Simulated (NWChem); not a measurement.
Molecule: C$_{5}$H$_{2}$Cl$_{2}$; SMILES C#CC(Cl)=C=CCl

```xyz
9

C      2.1766    -2.3851    -0.2022
C      1.1862    -1.7081    -0.0483
C      0.0226    -0.9199     0.1307
Cl    -1.5259    -1.7596    -0.1271
C      0.0225     0.3489     0.4696
C      0.0367     1.6045     0.8102
Cl     0.0798     2.9212    -0.3545
H      3.0526    -2.9782    -0.3388
H      0.0221     1.9543     1.8377
```
Atoms are numbered in this order, from 1.

All runs: NWChem. Geometry optimised at B3LYP/6-31G*; all other runs use it. Pople sets run with spherical d functions.

```csv
quantity,level,value
"isotropic polarisability (bohr³), static",CAM-B3LYP/def2-SVPD,97.3
−ε(HOMO) (eV),PBE/def2-SVP,…
"vertical, lowest state with f > 0.02, singlet (eV)","CAM-B3LYP/def2-SVPD, TDA",5.39
solvation free energy (kcal/mol) in water,"B3LYP/6-31G*, SMD",…
dipole (D),B3LYP/6-31G*,…
highest harmonic frequency (cm⁻¹),B3LYP/6-31G*,3494
```

### Question
What belongs in the gaps?

### Answer

- −ε(HOMO) (eV), value: 6.33
- solvation free energy (kcal/mol) in water, value: 0.1
- dipole (D), value: 1.88
